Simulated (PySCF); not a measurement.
Gas-phase reaction: 2 GaOH + GaH₃ → 2 OH + 3 GaH

Energies from PySCF (xtb for GFN2), thermal terms from the rigid-rotor harmonic-oscillator model, ideal gas at 1 bar. † marks an energy on the PBE0/def2-TZVP geometry and frequencies; other levels use their own. MP2 freezes the core. 6-31G* has spherical d functions here. Open shells (unrestricted): OH (multiplicity 2, electronic degeneracy 4); the rest are closed-shell singlets. GFN2 has no spin-polarisation term. Spin-orbit splitting is ignored; it lowers the true energy and changes the entropy of OH. B3LYP is the form with VWN-RPA correlation. Ga: all electrons, no relativistic terms. GaOH, GaH₃, GaH: computed as isolated molecules; such fragments, hydroxides, amides, oligomers or adducts are transient or little studied in the gas. MP2 isn't extrapolated to the basis-set limit; its ΔH°(298 K) is 911.1 kJ in def2-SVP and 953.0 kJ in def2-TZVPP. The harmonic model lacks anharmonicity and excited electronic states, which grow with temperature; levels with a mode under 35 cm⁻¹ are left out. Warning, point group unlike the PBE0 one: GaOH (GFN2-xTB).

```tsv
level	ΔE electronic, kJ	ΔH°(298 K), kJ	ΔS°(298 K), J/K	ΔG°(2000 K), kJ
B3LYP/def2-TZVP†	858	834	254	320
GFN2-xTB	1242	1209	290	630
HF/6-31G*	621	595	256	74
HF/def2-TZVP†	645	621	254	108
M06-2X/def2-TZVP†	908	883	254	370
MP2/def2-SVP†	935	911	254	398
PBE0/def2-SVP†	888	864	254	351
r2SCAN/def2-TZVP†	910	885	254	372
ωB97X-V/def2-TZVP†	903	878	254	365
```
ΔH° is lowest at HF/6-31G* and highest at GFN2-xTB. No reference value is set beside these.
